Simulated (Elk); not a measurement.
**Ni2H: spin-resolved bands and density of states**

Aim: the bands and densities of states of Ni2H in the lowest state of several starts.

Method: PBE; all-electron APW+lo, Dirac cores, scalar-relativistic bands, in Elk 11.2.3 (patched build).

## Step 1: The starting structure

It takes space group P-3m1 (No. 164, trigonal). The conventional cell has a = 2.643 Å, b = 2.643 Å, c = 4.308 Å, α = 90.00°, β = 90.00°, γ = 120.00°. Ni has 3 H at 1.83 Å nearest. Nearest to H lie 6 Ni at 1.83 Å. Farther neighbours are not listed.

Coordinates:

```cif
data_structure
_symmetry_space_group_name_H-M 'P 1'
_symmetry_Int_Tables_number 1
_cell_length_a 2.6430
_cell_length_b 2.6430
_cell_length_c 4.3080
_cell_angle_alpha 90.000
_cell_angle_beta 90.000
_cell_angle_gamma 120.000
_cell_volume 26.06
loop_
_atom_site_label
_atom_site_type_symbol
_atom_site_fract_x
_atom_site_fract_y
_atom_site_fract_z
_atom_site_occupancy
Ni1 Ni 0.33333 0.66667 0.23300 1
Ni2 Ni 0.66667 0.33333 0.76700 1
H3 H 0.00000 0.00000 0.00000 1
```

## Step 2: The magnetic state

Bands and densities of states are read from a converged potential, so the magnetic state comes first.

This is the lowest of the starts that converged (ferro ++).

Moments are seeded by fields in the spheres (the last three columns under atoms), set against the wanted direction and reduced each loop.

The input, elk.in:

```
tasks
  0
  33
  73

xctype
  20

rgkmax
  7.0

nempty
  12

swidth
  0.003

reducebf
  0.5

epsengy
  1e-05

maxscl
  100

lmaxi
  3

spinpol
  .true.

sppath
  './'

avec
  4.99454614739 0.00000000000 0.00000000000
  -2.49727307369 4.32540384401 0.00000000000
  0.00000000000 0.00000000000 8.14094014489

atoms
  2
  'Ni.in'
  2
  0.3333333333 0.6666666667 0.2330000000   0.000000 0.000000 -0.050000
  0.6666666667 0.3333333333 0.7670000000   0.000000 0.000000 -0.050000
  'H.in'
  1
  0.0000000000 0.0000000000 0.0000000000   0.000000 0.000000 0.000000

ngridk
  10 10 6

plot3d
  0 0 0
  1 0 0
  0 1 0
  0 0 1
  14 14 22
```

On the command line:

```console
> OMP_NUM_THREADS=2 elk
```

Numbers of over 12 decimals in the logs are rounded to 6 here.

The program printed:

```text
Warning(gndstate): core states of species 1 leak from the muffin-tin :   0.1050924398E-02

--- INFO.OUT ---
┌─────────────────────────┐
│ Elk code version 11.2.3 │
└─────────────────────────┘

All units are atomic (Hartree, Bohr, etc.)

┌─────────────────────────────────────────────────┐
│ Ground-state run starting from atomic densities │
└─────────────────────────────────────────────────┘

Lattice vectors :
   4.994546147       0.000000000       0.000000000
  -2.497273074       4.325403844       0.000000000
   0.000000000       0.000000000       8.140940145

Species : 1 (Ni)
 parameters loaded from : Ni.in
 name : nickel
 nuclear charge    :   -28.00000000
 electronic charge :    28.00000000
 atomic mass :    106991.5231
 muffin-tin radius :    2.148344142
 number of radial points in muffin-tin :    993
 inner part over the whole radius :   0.9956732295E-02
 number on inner part of muffin-tin    :    699
 approximate nuclear radius :   0.7325707712E-04
 number of mesh points to nuclear radius :    337
 atomic positions (lattice), magnetic fields (Cartesian) :
  1 :   0.33333333 -0.33333333  0.23300000    0.00000000  0.00000000 -0.05000000
  2 :  -0.33333333  0.33333333 -0.23300000    0.00000000  0.00000000 -0.05000000

Species : 2 (H)
 parameters loaded from : H.in
 name : hydrogen
 nuclear charge    :   -1.000000000
 electronic charge :    1.000000000
 atomic mass :    1837.362221
 muffin-tin radius :    1.253200749
 number of radial points in muffin-tin :    393
 inner part over the whole radius :   0.9745388617E-02
 number on inner part of muffin-tin    :    257
 approximate nuclear radius :   0.2766748019E-04
 number of mesh points to nuclear radius :     78
 atomic positions (lattice), magnetic fields (Cartesian) :
  1 :   0.00000000  0.00000000  0.00000000    0.00000000  0.00000000  0.00000000

Total number of atoms per unit cell :    3
Total muffin-tin volume :    91.31155118
 ratio of muffin-tin to unit cell volume :   0.5191925677

Spin treatment :
 spin-polarised
 global magnetic field (Cartesian) :    0.000000000       0.000000000       0.000000000
 collinear magnetisation in z-direction

Number of Bravais lattice symmetries :   24
Number of crystal symmetries         :   12
Crystal has inversion symmetry
Real symmetric eigensolver will be used

k-point grid :     10    10     6
k-point offset :    0.000000000       0.000000000       0.000000000
k-point set is reduced with full crystal symmetry group
Total number of k-points :       72

Muffin-tin radius times maximum |G+k| :    7.000000000
 using average radius
Maximum |G+k| for APW functions       :    3.783859438
Maximum (1/2)|G+k|²                   :    7.158796125
Maximum |G| for potential and density :    12.00000000
Constant for pseudocharge density :    6
 order of it for each species :   13  11
 order of it for pair densities of each species (exact exchange by exxq0 0: 13) :   13   4
Radial integration step length :    1

G-vector grid sizes :     20    20    32
Number of G-vectors :     5191

Maximum angular momentum used for
 APW functions            :    8
 outer part of muffin-tin :    6
 inner part of muffin-tin :    3

Number of empty states         :     36
Total number of valence states :    106
Total number of core states    :     24

Third-order local-orbitals added for an l without core states : T
Total number of local-orbitals :     52

Exchange-correlation functional :     20     0     0
 Perdew-Burke-Ernzerhof, Phys. Rev. Lett. 77, 3865 (1996)
 gradient requirement :    1
 generalised gradient approximation (GGA)

Smearing type :    3
 Fermi-Dirac
Smearing width :   0.3000000000E-02
Effective electronic temperature (K) :    947.3250744

Mixing type :    3
 Broyden mixing, J. Phys. A: Math. Gen. 17, L317 (1984)

Kohn-Sham potential initialised from atomic data

┌──────────────────────────────┐
│ Self-consistent loop started │
└──────────────────────────────┘

┌─────────────────┐
│ Loop number : 1 │
└─────────────────┘

Energies :
 Fermi                       :     0.195786
 sum of occupied eigenvalues :     -1753.8287919407
 electron kinetic            :      3089.9438701973
 core electron kinetic       :      2773.1754790975
 Coulomb                     :     -6005.0015668857
 Coulomb potential           :     -4673.3450055648
 nuclear-nuclear             :     -510.96166719128
 electron-nuclear            :     -6331.7810321672
 Hartree                     :      837.74113247277
 Madelung                    :     -3668.3290641033
 xc potential                :     -170.27923142208
 xc effective B-field        :    -0.64019038953373E-01
 external B-field            :      0.000000
 exchange                    :     -124.80364847222
 correlation                 :     -2.712213
 electron entropic           :    -0.35589234032328E-02
 total energy                :     -3042.5771168159
 (external B-field energy excluded from total)

Density of states at Fermi energy :    127.7358459
 (states/Hartree/unit cell)

Estimated indirect band gap :   0.2925871369E-03
 from k-point 12 to k-point 16
Estimated direct band gap   :   0.2500068566E-02
 at k-point 10

Charges :
 core                        :    24.00000000
 valence                     :    33.00000000
 interstitial                :    2.997338124
 muffin-tins (core leakage)
  species : 1 (Ni)
   atom 1                    :    26.61898077     (  0.1048066007E-02)
   atom 2                    :    26.61898077     (  0.1048066007E-02)
  species : 2 (H)
   atom 1                    :   0.7647003336     (   0.000000000    )
 total in muffin-tins        :    54.00266188
 total calculated charge     :    56.99734114
 total charge                :    57.00000000
 error                       :   0.2658860794E-02

Moments :
 interstitial                :  -0.1891446845
 muffin-tins
  species : 1 (Ni)
   atom 1                    :    1.134726746
   atom 2                    :    1.134726746
  species : 2 (H)
   atom 1                    :  -0.1559210175E-01
 total in muffin-tins        :    2.253861390
 total moment                :    2.064716706

[... earlier loops left out ...]

┌──────────────────┐
│ Loop number : 34 │
└──────────────────┘

Energies :
 Fermi                       :     0.263173
 sum of occupied eigenvalues :     -1747.3411239406
 electron kinetic            :      3090.5307691769
 core electron kinetic       :      2773.1604593771
 Coulomb                     :     -6005.2088330394
 Coulomb potential           :     -4672.1556473962
 nuclear-nuclear             :     -510.96166719128
 electron-nuclear            :     -6333.4708093917
 Hartree                     :      839.22364354362
 Madelung                    :     -3669.1310093413
 xc potential                :     -165.71350827638
 xc effective B-field        :    -0.27374501398606E-02
 external B-field            :      0.000000
 exchange                    :     -124.84573195379
 correlation                 :     -2.714229
 electron entropic           :    -0.33069355788043E-02
 total energy                :     -3042.2413320820
 (external B-field energy excluded from total)

Density of states at Fermi energy :    110.4831148
 (states/Hartree/unit cell)

Estimated indirect band gap :   0.8060599902E-04
 from k-point 42 to k-point 21
Estimated direct band gap   :   0.4164134065E-03
 at k-point 42

Charges :
 core                        :    24.00000000
 valence                     :    33.00000000
 interstitial                :    2.914526954
 muffin-tins (core leakage)
  species : 1 (Ni)
   atom 1                    :    26.69201791     (  0.1050924398E-02)
   atom 2                    :    26.69201791     (  0.1050924398E-02)
  species : 2 (H)
   atom 1                    :   0.7014372280     (   0.000000000    )
 total in muffin-tins        :    54.08547305
 total calculated charge     :    56.99733675
 total charge                :    57.00000000
 error                       :   0.2663254883E-02

Moments :
 interstitial                :  -0.2873975444E-01
 muffin-tins
  species : 1 (Ni)
   atom 1                    :   0.2445164810
   atom 2                    :   0.2445164810
  species : 2 (H)
   atom 1                    :  -0.3139996907E-02
 total in muffin-tins        :   0.4858929652
 total moment                :   0.4571532107

┌──────────────────────────────┐
│ Self-consistent loop stopped │
└──────────────────────────────┘

Warning : core states of species 1 leak from the muffin-tin :   0.1050924398E-02

Wrote STATE.OUT
```

Wall time 5.9 min (2 threads of Arm Neoverse V2, shared host); peak memory 0.15 GiB.

Spin moment in the muffin-tin sphere by atom:

| atom | spin moment in the muffin-tin sphere (μB) |
| --- | --- |
| Ni1 | 0.245 |
| Ni2 | 0.245 |
| H3 | -0.003 |

Numbers from this step:

```
density of states at the Fermi level : 4.060 states/eV/cell
moment between the spheres           : -0.02874 μB
magnetization                        : 0.4572 μB
final state                          : ferromagnetic
```

## Step 3: Levels along a path and on the mesh

The potential is kept. Point names follow a standard table for this cell's lattice and can differ from other conventions. The density of states is interpolated from the levels on the mesh (so its value at the Fermi level can differ from the smeared one of the ground-state run), and the bands are solved anew along a path of special points.

The input, elk.in:

```
tasks
  10
  20
  15

xctype
  20

rgkmax
  7.0

nempty
  12

swidth
  0.003

reducebf
  0.5

epsengy
  1e-05

maxscl
  100

lmaxi
  3

spinpol
  .true.

sppath
  './'

avec
  4.99454614739 0.00000000000 0.00000000000
  -2.49727307369 4.32540384401 0.00000000000
  0.00000000000 0.00000000000 8.14094014489

atoms
  2
  'Ni.in'
  2
  0.3333333333 0.6666666667 0.2330000000   0.000000 0.000000 -0.000050
  0.6666666667 0.3333333333 0.7670000000   0.000000 0.000000 -0.000050
  'H.in'
  1
  0.0000000000 0.0000000000 0.0000000000   0.000000 0.000000 0.000000

ngridk
  10 10 6

wplot
  300 60 1
  -0.35000 0.25000

plot1d
  7 84
  0.00000000 0.00000000 0.00000000
  0.50000000 0.00000000 0.00000000
  0.33333333 0.33333333 0.00000000
  0.00000000 0.00000000 0.00000000
  0.00000000 0.00000000 0.50000000
  0.50000000 0.00000000 0.50000000
  0.33333333 0.33333333 0.50000000
```

On the command line:

```console
> OMP_NUM_THREADS=2 elk
```

The program printed:

```text
┌─────────────────────────────────┐
│ Elk code version 11.2.3 started │
└─────────────────────────────────┘

Info(readinput): the functional depends on the density's gradient
 muffin-tin radial points multiplied by    2.00000
 (not where nrmtscf is given)

┌───────────────────┐
│ Current task : 10 │
└───────────────────┘
Info(checkmt): changed muffin-tin radius of species 1 (Ni) from   2.4000 to   2.1483
Info(checkmt): changed muffin-tin radius of species 2 (H) from   1.4000 to   1.2532

Info(writedos):
 Total density of states written to TDOS.OUT

 Partial density of states written to PDOS_Sss_Aaaaa.OUT
 for all species and atoms

 Spin-quantisation axis :    0.000000000       0.000000000       1.000000000

 Eigenvalues of a random matrix symmetrised with the site
 symmetries in the Yₗₘ basis written to ELMIREP.OUT for all
 species and atoms. Degenerate eigenvalues correspond to
 irreducible representations of each site symmetry group

 Interstitial density of states written to IDOS.OUT

 Fermi energy is at zero in plots

 DOS units are states/Hartree/unit cell

┌───────────────────┐
│ Current task : 20 │
└───────────────────┘

Info(bandstr):
 Band structure plot written to BAND.OUT

 Fermi energy is at zero in plot

 Vertex location lines written to BANDLINES.OUT

┌───────────────────┐
│ Current task : 15 │
└───────────────────┘

Info(writelsj):
 muffin-tin L, S and J expectation values written to LSJ.OUT

┌──────────────────┐
│ Elk code stopped │
└──────────────────┘
```

Wall time 79 s (2 threads); peak memory 0.22 GiB; 2.4 min of CPU time.

Electronic bands along the path, in eV, zero at the Fermi level; # counts the bands kept:

| point | up #9 | up #10 | up #11 | up #12 | down #9 | down #10 | down #11 | down #12 |
| --- | --- | --- | --- | --- | --- | --- | --- | --- |
| Γ | -1.22 | -1.22 | -0.47 | -0.47 | -0.99 | -0.99 | -0.19 | -0.19 |
| 0.47 of the way | -1.19 | -1.00 | -0.35 | 2.05 | -0.94 | -0.76 | -0.07 | 2.19 |
| M | -0.35 | -0.24 | 0.32 | 2.04 | -0.12 | 0.06 | 0.56 | 2.20 |
| halfway | -0.40 | -0.39 | 0.77 | 2.48 | -0.12 | -0.11 | 0.97 | 2.63 |
| K | -0.53 | -0.48 | 1.59 | 3.57 | -0.26 | -0.21 | 1.77 | 3.68 |
| 0.47 of the way | -0.84 | -0.56 | -0.38 | 3.24 | -0.59 | -0.32 | -0.10 | 3.35 |
| Γ | -1.22 | -1.22 | -0.47 | -0.47 | -0.99 | -0.99 | -0.19 | -0.19 |
| halfway | -1.04 | -1.04 | -0.49 | -0.49 | -0.80 | -0.80 | -0.21 | -0.21 |
| A | -0.82 | -0.82 | -0.58 | -0.58 | -0.59 | -0.59 | -0.29 | -0.29 |
| 0.53 of the way | -0.73 | -0.58 | -0.43 | -0.24 | -0.50 | -0.29 | -0.18 | 0.01 |
| L | -0.37 | -0.29 | -0.11 | 0.84 | -0.11 | -0.01 | 0.14 | 0.93 |
| halfway | -0.46 | -0.36 | 0.98 | 2.18 | -0.18 | -0.09 | 1.17 | 2.28 |
| H | -0.45 | -0.45 | 2.33 | 4.13 | -0.17 | -0.17 | 2.51 | 4.21 |

The density of states has structure finer than the step of the table below, so its rows give means over 0.5 eV, whole bins alone (the curve runs from -9.52 to 6.75 eV). Peaks (eV: height): up -2.99: 2.69, -2.01: 4.85, -1.58: 5.18, -0.38: 6.14; down -2.78: 2.65, -1.80: 4.64, -1.36: 4.89, -0.11: 5.99; Ni1 d up -2.99: 1.04, -2.39: 0.967, -1.58: 2.27, -0.38: 2.99; Ni1 d down -2.78: 1.01, -1.80: 2.00, -1.36: 2.13, -0.11: 2.91; H3 p up -3.65: 0.012, -2.01: 0.0241, -1.80: 0.025, 5.82: 0.0098.

The density of states by energy, zero at the Fermi level; means over each step; values in states/eV/cell:

| energy (eV) | up | down | Ni1 d up | Ni1 d down | H3 p up | H3 p down |
| --- | --- | --- | --- | --- | --- | --- |
| -9.0 | 0.191 | 0.189 | 0.00567 | 0.00542 | 2.8e-4 | 2.8e-4 |
| -8.5 | 0.218 | 0.215 | 0.0107 | 0.0101 | 3.2e-4 | 3.3e-4 |
| -8.0 | 0.283 | 0.276 | 0.0211 | 0.0196 | 4.0e-4 | 4.0e-4 |
| -7.5 | 0.496 | 0.461 | 0.0559 | 0.0490 | 4.0e-4 | 4.0e-4 |
| -7.0 | 0.432 | 0.477 | 0.0608 | 0.0642 | 1.3e-4 | 1.6e-4 |
| -6.5 | 3.3e-5 | 2.0e-4 | 5.2e-6 | 3.1e-5 | 0 | 0 |
| -6.0 | 0.00158 | 0.00155 | 6.6e-5 | 5.3e-5 | 9.2e-6 | 9.2e-6 |
| -5.5 | 0.0378 | 0.0363 | 0.00204 | 0.00175 | 3.5e-4 | 3.3e-4 |
| -5.0 | 0.0822 | 0.0781 | 0.00656 | 0.00549 | 7.2e-4 | 6.9e-4 |
| -4.5 | 0.157 | 0.137 | 0.0210 | 0.0156 | 0.00130 | 0.00115 |
| -4.0 | 0.793 | 0.568 | 0.201 | 0.129 | 0.00771 | 0.00550 |
| -3.5 | 0.947 | 1.02 | 0.284 | 0.281 | 0.00864 | 0.0101 |
| -3.0 | 1.80 | 1.35 | 0.693 | 0.499 | 0.00624 | 0.00567 |
| -2.5 | 1.90 | 1.78 | 0.724 | 0.668 | 0.00533 | 0.00556 |
| -2.0 | 3.53 | 2.39 | 1.52 | 0.987 | 0.0175 | 0.0110 |
| -1.5 | 3.19 | 4.26 | 1.39 | 1.85 | 0.0122 | 0.0208 |
| -1.0 | 2.27 | 1.79 | 1.07 | 0.810 | 0.00382 | 0.00472 |
| -0.5 | 4.21 | 2.84 | 2.04 | 1.36 | 0.00364 | 0.00320 |
| 0.0 | 0.865 | 3.15 | 0.382 | 1.52 | 0.00151 | 0.00269 |
| 0.5 | 0.492 | 0.663 | 0.189 | 0.277 | 0.00179 | 0.00166 |
| 1.0 | 0.390 | 0.434 | 0.127 | 0.155 | 0.00237 | 0.00216 |
| 1.5 | 0.316 | 0.365 | 0.0876 | 0.112 | 0.00278 | 0.00267 |
| 2.0 | 0.254 | 0.271 | 0.0586 | 0.0699 | 0.00303 | 0.00283 |
| 2.5 | 0.288 | 0.283 | 0.0615 | 0.0648 | 0.00395 | 0.00365 |
| 3.0 | 0.253 | 0.271 | 0.0511 | 0.0585 | 0.00349 | 0.00365 |
| 3.5 | 0.204 | 0.228 | 0.0390 | 0.0462 | 0.00288 | 0.00311 |
| 4.0 | 0.0360 | 0.0615 | 0.00670 | 0.0121 | 5.0e-4 | 7.7e-4 |
| 4.5 | 0.195 | 0.127 | 0.0336 | 0.0221 | 0.00345 | 0.00244 |
| 5.0 | 0.480 | 0.454 | 0.0824 | 0.0823 | 0.00773 | 0.00684 |
| 5.5 | 0.464 | 0.475 | 0.0720 | 0.0781 | 0.00915 | 0.00888 |
| 6.0 | 0.398 | 0.423 | 0.0577 | 0.0645 | 0.00808 | 0.00852 |

## Step 4: Outcome

```yaml
state: ferromagnetic
largest_moment: 0.245 μB
```

**Reading.** Right at the Fermi level (the table gives means over its steps) the density of states is 0.76 states/eV a cell for spin up and 3.2 for spin down. Within the window shown, the centres of the Ni1 d states of the two spins lie 0.24 eV apart, a rough measure of the splitting of the spins. The state is the lowest of the starts that converged. These are Kohn–Sham levels without spin–orbit coupling.

[Logs and program files are shortened in this print: banners, set-up blocks, solver, clock and traceback lines can be left out without a mark of their own.]

[Logs are printed without paths, hosts, clocks, repeated set-up lines and the standing remarks that a program may print on its own settings, such as how far it seeks lower states.]

[Hosts, paths, dates, database ids (printed as entryN), source tags and the programs' standing remarks are cut or masked in the printed files.]

[Where a cell is said to come from a database of computed structures, the database is the Materials Project.]
